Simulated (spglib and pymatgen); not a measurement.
Space group R-3c, hexagonal axes (No. 167); a = b = 12.795 Å, c = 18.212 Å, α = β = 90.00°, γ = 120.00°

| atom | site | symmetry | x | y | z |
|---|---|---|---|---|---|
| Cs | 18e | .2 | 0.3382 | 0.3382 | 0.2500 |
| Sc | 12c | 3. | 0.0000 | 0.0000 | 0.1533 |
| Cl | 18e | .2 | 0.1510 | 0.1510 | 0.7500 |
| Cl | 36f | 1 | 0.1666 | 0.1643 | 0.0904 |

Primitive lattice vectors (Å):
```
 6.3973   3.6935   6.0705
-6.3973   3.6935   6.0705
 0.0000  -7.3870   6.0705
```

Problem. Give the reciprocal lattice vectors (with 2π) and the volume of the Brillouin zone.

Solution. rows in 1/Å:
```
 0.4911   0.2835   0.3450
-0.4911   0.2835   0.3450
 0.0000  -0.5670   0.3450
```

Zone volume 0.2882 Å⁻³.

Problem. Reduce the Γ-centred 4×4×4 Monkhorst–Pack mesh by symmetry and time reversal: how many points are left?

Solution. 13 of 64.

Structure: Materials Project mp-637194, relaxed with DFT. Analysis: spglib and pymatgen, 0.01 Å.
